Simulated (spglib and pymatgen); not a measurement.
**PrMgRh in Pnma**

Space group Pnma (No. 62); a = 7.2744 Å, b = 4.1652 Å, c = 8.7419 Å, α = β = γ = 90.00°

| atom | site | symmetry | x | y | z |
|---|---|---|---|---|---|
| Pr | 4c | .m. | 0.0385 | 0.2500 | 0.3206 |
| Mg | 4c | .m. | 0.1327 | 0.2500 | 0.9438 |
| Rh | 4c | .m. | 0.2470 | 0.7500 | 0.1260 |

In the conventional cell, repeated periodically, the Rh atom at (0.2470, 0.7500, 0.1260) of the first cell is replaced by Sc; no atom relaxes.

Problem. Give the symmetry of the changed crystal and its independent sites.

Solution. Monoclinic, point group m (order 2, from 8), Pearson symbol mP12. Geometry alone; nothing is said of energy. Sites in one of the equivalent settings:

Space group Pm (No. 6); a = 7.274 Å, b = 4.165 Å, c = 8.742 Å, α = 90.00°, β = 90.00°, γ = 90.00°

```csv
atom,site,symmetry,x,y,z
Pr,1a,m,0.0385,0.0000,0.3206
Pr,1b,m,0.9615,0.5000,0.6794
Pr,1b,m,0.4615,0.5000,0.8206
Pr,1a,m,0.5385,0.0000,0.1794
Mg,1a,m,0.1327,0.0000,0.9438
Mg,1b,m,0.8673,0.5000,0.0562
Mg,1b,m,0.3673,0.5000,0.4438
Mg,1a,m,0.6327,0.0000,0.5562
Sc,1b,m,0.2470,0.5000,0.1260
Rh,1a,m,0.7530,0.0000,0.8740
Rh,1a,m,0.2530,0.0000,0.6260
Rh,1b,m,0.7470,0.5000,0.3740
```

Structure: Materials Project mp-16646, relaxed with DFT. (spglib and pymatgen; tolerance 0.01 Å.)
